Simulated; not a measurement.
**Input and output of a self-consistent single point for Si (R-3m, 2 atoms in the cell) (unnamed code)**

Method: PBEsol, default PAW files made with PBE (plane waves; the unnamed code).

This input was run:

Input for the unnamed code:
```yaml
crystal:
  lattice:
    - [0.000000, 2.707354, 2.707354]
    - [2.707354, 0.000000, 2.707354]
    - [2.707354, 2.707354, 0.000000]
  atoms:
    - { symbol: Si, position: [0.005331, 0.005331, 0.005331] }
    - { symbol: Si, position: [0.250000, 0.250000, 0.250000] }
basis:
  ecutwfc: 30.9 Ry
kpoints:
  mp_grid: { grid: [8, 8, 8] }
hamiltonian:
  xc: pbesol
  pseudopotentials: { kind: paw }
scf:
  occupations: { method: fermi_dirac, width: 0.0007 Ry }
output:
  forces: true
  eigenvalues: true
  stress: true
```

Log, with long lists cut:

```
WARN dft: RAYON_NUM_THREADS=1 ignored (pool sized by the plan → 1); use --threads N
Pseudopotentials: kind: paw
Pseudopotential: Si, paw, valence charge 4
Crystal: 2 atoms, lattice volume = 39.689 Å³
Basis set: ecut = 420.4159175005146 eV, 749 PW (Γ), exchange–correlation on 54×54×54 points (8 copies of the dense FFT grid, shifted against one another)
Bands: 8, of which v1, the nominal top of the filled ones, is band 4 counted from 1 (3 counted from 0)
Symmetry: 12 space group operations
Space group: R-3m (ITA 166), of the structure as read, at distance tolerance 3.4e-5 Å
k-points: 65 of 512
PAW frozen core: Si, regenerated for the run's functional, and the local potential with it
Initial density: superposition of atomic densities (neutral atoms: chi_scale 0, normalization atom), corrected by the library's trained network
Initial wavefunctions: pseudopotential atomic-orbital guess
Eigensolver: davidson
Functional: x = pbesol(κ = 0.804, μ = 0.12345679012345678), c = pbesol(β = 0.046)
SCF iter   1: F=—  HF=-1242.961858 eV  |F-HF|=—  |Δ(HF+E_count)|=         —  Δρ=2.68e-3  dr2=3.07e-3  ethr=1.77e-3  ⟨swp⟩=6.3  Hψ=4724  notcnv=0
all-band conjugate gradients solve this SCF's bands
preconditioner: auto → none
SCF iter   2: F=—  HF=-1242.961571 eV  |F-HF|=—  |Δ(HF+E_count)|=   2.87e-4  Δρ=1.02e-3  dr2=3.68e-4  ethr=3.83e-5  ⟨swp⟩=2.5  Hψ=1387  notcnv=0
SCF iter   3: F=—  HF=-1242.961566 eV  |F-HF|=—  |Δ(HF+E_count)|=   5.77e-6  Δρ=1.74e-4  dr2=7.19e-6  ethr=4.60e-6  ⟨swp⟩=2.4  Hψ=824  notcnv=0
SCF iter   4: F=—  HF=-1242.961577 eV  |F-HF|=—  |Δ(HF+E_count)|=   1.19e-5  Δρ=1.55e-5  dr2=7.94e-8  ethr=8.99e-8  ⟨swp⟩=2.0  Hψ=714  notcnv=0
iter 5 did not close the SCF: its close was put off for the readings that it lacked (scf_convergence_deferred on its scf_iter line)
SCF iter   5: F=-1242.961577 eV  HF=-1242.961577 eV  |F-HF|=2.71e-10  |Δ(HF+E_count)|=   1.25e-8  Δρ=5.44e-6  dr2=7.03e-9  ethr=9.92e-10  ⟨swp⟩=2.0  Hψ=750  notcnv=0
SCF iter   6: F=-1242.961577 eV  HF=-1242.961577 eV  |F-HF|=5.09e-11  |Δ(HF+E_count)|=  4.40e-10  Δρ=5.01e-7  dr2=1.29e-10  ethr=8.79e-11  ⟨swp⟩=1.9  Hψ=1644  notcnv=0
SCF 1 converged in 6 iterations: F = -1242.961577 eV  dr2 = 1.29e-10
SCF converged after 6 iterations
Free energy (F): -1242.961577 eV
Harris-Foulkes:  -1242.961577 eV  (|F-HF|=5.09e-11)
Internal energy: -1242.961577 eV  (E = F + TS)
E sigma→0 (E₀):  -1242.961577 eV
Fermi energy:    6.583858 eV
--- Per-component energies (eV) ---
  E_band       = 9.315212
  E_kinetic    = 80.906282
  E_local      = -54.128824  (includes V_loc(G=0)·N_el)
  E_nonlocal   = 52.259053
  E_hartree    = 14.542507
  E_xc         = -109.491860
  E_vxc        = -93.831540  (∫ρ·V_xc dr)
  E_paw        = -997.937495  (= ΣΔE_a)
  E_vpaw       = -4.974844  (= ΣTr[D̂ρ^β])
  E_aug_tail   = 0.000012  (compensation charges beyond the density's cutoff)
  E_ewald      = -229.174374
  E_core_change = 0.063121  (= ΣΔE_core)
  E_smearing   = -0.000000  (= −TS)
  E_closure    = -0.000000  (closes the sum)
  Σ components = -1242.961577   (vs F -1242.961577, Δ=0.00e0)
--- Forces (eV/Å), atoms counted from 1 ---
  atom   1  Si    -0.42536656    -0.42536656    -0.42536656
  atom   2  Si     0.42536656     0.42536656     0.42536656
  max |Σ_I F_I| component: 1.11e-16 eV/Å
--- Stress (GPa, compression-positive) ---
        1.112548       1.273183       1.273183
        1.273183       1.112548       1.273183
        1.273183       1.273183       1.112548
  P = ⅓ Tr σ = 1.1125 GPa (11.125 kbar)
  The stress holds the Pulay correction. Without it, at fixed plane waves, as pw.x and ABINIT print it: P = 1.0841 GPa
--- Band table (eV; the first three rows and the last of 65) ---
  k-point 0: bands = ["-5.7758", "6.0005", "6.4184", "6.4184", "8.7114", "8.7114", "8.9635", "9.6849"]
  k-point 1: bands = ["-5.5704", "4.7070", "5.7934", "6.1136", "8.7040", "9.1235", "9.3561", "11.0299"]
  k-point 2: bands = ["-4.9715", "2.3523", "5.3355", "5.6344", "8.2382", "9.5689", "9.8779", "13.1887"]
  k-point 64: bands = ["-3.3016", "-0.9902", "5.1124", "5.1124", "7.8235", "9.6289", "9.6289", "13.8737"]
```

The run converged in 6 iterations.

The starting cell has typed, rounded lattice constants, without a prior relaxation at this level. Its lattice was rescaled by up to half a per cent. One atom was moved a little off its site on purpose. The unnamed code's pressure includes its estimate of the finite-basis (Pulay) stress.
